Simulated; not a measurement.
```cif
data_GeTa
_chemical_formula_sum 'Ta1 Ge1'
_space_group_name_H-M_alt 'Pm-3m'
_space_group_IT_number 221
_space_group_name_Hall '-P 4 2 3'
_cell_length_a 3.21980
_cell_length_b 3.21980
_cell_length_c 3.21980
_cell_angle_alpha 90.000
_cell_angle_beta 90.000
_cell_angle_gamma 90.000
loop_
_atom_site_label
_atom_site_type_symbol
_atom_site_symmetry_multiplicity
_atom_site_Wyckoff_symbol
_atom_site_fract_x
_atom_site_fract_y
_atom_site_fract_z
_atom_site_occupancy
Ta1 Ta 1 a 0.00000 0.00000 0.00000 1
Ge1 Ge 1 b 0.50000 0.50000 0.50000 1
```

Problem. How many optical modes are there at Γ, of which symmetry, and which show in IR and Raman spectra?

Solution. Point group m-3m, 2 atoms in the primitive cell, 6 modes. Γ = 2T1u. Acoustic: T1u. IR active: T1u. Raman active: none. Silent: none. (Labels as in phonopy's character tables, standard setting.)

Problem. Which tensor components does the point group allow?

Solution. Point group: m-3m
Centre of inversion: yes
Chiral (Sohncke) group: no
Spontaneous polarisation: forbidden
Dielectric tensor: 1 independent; non-zero ε11, ε22, ε33
Piezoelectric tensor: all zero
Elastic tensor: 3 independent; non-zero C11, C12, C13, C22, C23, C33, C44, C55, C66

(Cartesian frame: a along x, b in the xy plane; Voigt indices.)

Relaxed structure: PBE, not spin-polarised, no dispersion term. The cell is a decorated prototype, which may or may not be a known phase. Analysis: spglib and pymatgen, 0.01 Å.
